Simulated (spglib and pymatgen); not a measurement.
Total pair distribution g(r) of the ideal crystal, all pairs weighted alike, broadened by a Gaussian of σ = 0.08 Å:

```csv
r (Å),g(r)
2.4,0.00
2.5,0.14
2.6,1.61
2.7,3.97
2.8,2.17
2.9,0.28
3.0,0.49
3.1,3.64
3.2,6.01
3.3,2.77
3.4,0.69
3.5,0.08
3.6,0.00
3.7,0.00
3.8,0.00
3.9,0.00
4.0,0.00
4.1,0.00
4.2,0.00
4.3,0.00
4.4,0.00
4.5,0.12
4.6,1.25
4.7,2.72
4.8,1.46
4.9,1.95
5.0,3.14
5.1,1.15
5.2,0.14
5.3,0.86
5.4,2.88
5.5,2.02
5.6,0.30
5.7,0.01
5.8,0.01
5.9,0.18
6.0,1.13
```

Problem. Pick the candidate that matches the pair distribution.
A. PrInPt4, F-43m (No. 216), a = b = c = 7.6787 Å, α = β = γ = 90.00°
B. PrBPt3, P4mm (No. 99), a = b = 4.0362 Å, c = 5.1024 Å, α = β = γ = 90.00°
C. PrMgPt, P-62m (No. 189), a = b = 7.5851 Å, c = 4.1418 Å, α = β = 90.00°, γ = 120.00°
D. PrGa3Pt, I-4m2 (No. 119), a = b = 4.2208 Å, c = 10.7424 Å, α = β = γ = 90.00°

Solution. A, PrInPt4, F-43m (No. 216), a = b = c = 7.6787 Å, α = β = γ = 90.00°

Other candidates: PrMgPt, DFT-relaxed, Materials Project mp-16644; PrBPt3, DFT-relaxed, Materials Project mp-11596; PrGa3Pt, DFT-relaxed, Materials Project mp-1219973.

The structure is the DFT-relaxed one (GGA, GGA+U or r2SCAN) of Materials Project entry mp-1077228. By spglib and pymatgen, symprec 0.01 Å.
